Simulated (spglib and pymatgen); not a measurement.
Space group Cmcm (No. 63); a = 4.1111 Å, b = 14.4133 Å, c = 17.0204 Å, α = 90.00°, β = 90.00°, γ = 90.00°

| atom | site | symmetry | x | y | z |
|---|---|---|---|---|---|
| K | 4c | m2m | 0.0000 | 0.0622 | 0.7500 |
| Er | 8f | m.. | 0.0000 | 0.1922 | 0.0931 |
| Cu | 4c | m2m | 0.0000 | 0.6596 | 0.2500 |
| Cu | 8f | m.. | 0.0000 | 0.4163 | 0.0299 |
| Se | 8f | m.. | 0.0000 | 0.5599 | 0.1184 |
| Se | 4c | m2m | 0.0000 | 0.2491 | 0.2500 |
| Se | 8f | m.. | 0.0000 | 0.1660 | 0.5705 |

Problem. Generate every atomic position in the conventional cell.

Solution. 44 atoms, in fractional coordinates:

| atom | x | y | z |
|---|---|---|---|
| K | 0.0000 | 0.0622 | 0.7500 |
| K | 0.0000 | 0.9378 | 0.2500 |
| K | 0.5000 | 0.4378 | 0.2500 |
| K | 0.5000 | 0.5622 | 0.7500 |
| Er | 0.0000 | 0.1922 | 0.0931 |
| Er | 0.0000 | 0.1922 | 0.4069 |
| Er | 0.0000 | 0.8078 | 0.5931 |
| Er | 0.0000 | 0.8078 | 0.9069 |
| Er | 0.5000 | 0.3078 | 0.5931 |
| Er | 0.5000 | 0.3078 | 0.9069 |
| Er | 0.5000 | 0.6922 | 0.0931 |
| Er | 0.5000 | 0.6922 | 0.4069 |
| Cu | 0.0000 | 0.3404 | 0.7500 |
| Cu | 0.0000 | 0.6596 | 0.2500 |
| Cu | 0.5000 | 0.1596 | 0.2500 |
| Cu | 0.5000 | 0.8404 | 0.7500 |
| Cu | 0.0000 | 0.4163 | 0.0299 |
| Cu | 0.0000 | 0.4163 | 0.4701 |
| Cu | 0.0000 | 0.5837 | 0.5299 |
| Cu | 0.0000 | 0.5837 | 0.9701 |
| Cu | 0.5000 | 0.0837 | 0.5299 |
| Cu | 0.5000 | 0.0837 | 0.9701 |
| Cu | 0.5000 | 0.9163 | 0.0299 |
| Cu | 0.5000 | 0.9163 | 0.4701 |
| Se | 0.0000 | 0.4401 | 0.6184 |
| Se | 0.0000 | 0.4401 | 0.8816 |
| Se | 0.0000 | 0.5599 | 0.1184 |
| Se | 0.0000 | 0.5599 | 0.3816 |
| Se | 0.5000 | 0.0599 | 0.1184 |
| Se | 0.5000 | 0.0599 | 0.3816 |
| Se | 0.5000 | 0.9401 | 0.6184 |
| Se | 0.5000 | 0.9401 | 0.8816 |
| Se | 0.0000 | 0.2491 | 0.2500 |
| Se | 0.0000 | 0.7509 | 0.7500 |
| Se | 0.5000 | 0.2509 | 0.7500 |
| Se | 0.5000 | 0.7491 | 0.2500 |
| Se | 0.0000 | 0.1660 | 0.5705 |
| Se | 0.0000 | 0.1660 | 0.9295 |
| Se | 0.0000 | 0.8340 | 0.0705 |
| Se | 0.0000 | 0.8340 | 0.4295 |
| Se | 0.5000 | 0.3340 | 0.0705 |
| Se | 0.5000 | 0.3340 | 0.4295 |
| Se | 0.5000 | 0.6660 | 0.5705 |
| Se | 0.5000 | 0.6660 | 0.9295 |

The structure is the DFT-relaxed one (GGA, GGA+U or r2SCAN) of Materials Project entry mp-1192275. By spglib and pymatgen, symprec 0.01 Å.
